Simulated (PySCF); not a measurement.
Gas-phase reaction: 3 SeF4 + 2 O3 = 3 SeO2 + 6 F2

Method: PySCF energies plus ideal-gas RRHO corrections (1 bar). † marks an energy on the PBE0/def2-TZVP geometry and frequencies; other levels use their own. All species are closed-shell singlets. Se: all electrons, no relativistic terms. Strong static correlation: O3.

PBE0/def2-TZVP gives ΔH°(298 K) = 1774 kJ.

### Question
What do HF/def2-TZVP†, LDA/def2-TZVP†, ωB97X-V/def2-TZVP† give?

### Answer
HF/def2-TZVP†: 1684 kJ; LDA/def2-TZVP†: 2006 kJ; ωB97X-V/def2-TZVP†: 1772 kJ. For scale, ΔH°(298 K) is 1774 kJ at this level, 1761 kJ at ωB97M-V/def2-TZVP†, and runs from 1363 to 2006 kJ over the 20 levels computed († marks an energy on the PBE0/def2-TZVP geometry).
